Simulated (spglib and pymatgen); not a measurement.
Simulated powder pattern, Cu Kα1, λ = 1.54056 Å (kinematic, ideal powder, no thermal factors, no anomalous dispersion; the 14 strongest lines at most, above 1 %, up to 2θ = 90°):

```tsv
2θ (°)	I/Imax (%)
17.81	20
22.02	25
23.41	43
24.15	41
26.84	85
27.19	72
29.16	21
29.37	100
30.27	40
31.02	54
31.80	85
32.20	29
32.52	24
33.20	30
```

Q: Pick the candidate that matches the pattern.
A) Nd(SeO4)3, P6₃/m (No. 176), a = b = 9.7006 Å, c = 6.3207 Å, α = β = 90.00°, γ = 120.00°
B) YMn2O5, Pbam (No. 55), a = 7.2472 Å, b = 8.4787 Å, c = 5.6821 Å, α = β = γ = 90.00°
C) YBrO, R-3m, hexagonal axes (No. 166), a = b = 3.8327 Å, c = 30.1159 Å, α = β = 90.00°, γ = 120.00°
D) YSeO3, P2₁/c (No. 14), a = 5.9385 Å, b = 12.2396 Å, c = 8.8952 Å, α = γ = 90.00°, β = 106.13°

A: D, YSeO3, P2₁/c (No. 14), a = 5.9385 Å, b = 12.2396 Å, c = 8.8952 Å, α = γ = 90.00°, β = 106.13°

Other candidates: YBrO, DFT-relaxed, Materials Project mp-754031; Nd(SeO4)3, DFT-relaxed, Materials Project mp-1198525; YMn2O5, DFT-relaxed, Materials Project mp-510598.

Coordinates from mp-769404 of the Materials Project (computed, not measured). Worked out with spglib and pymatgen to 0.01 Å.
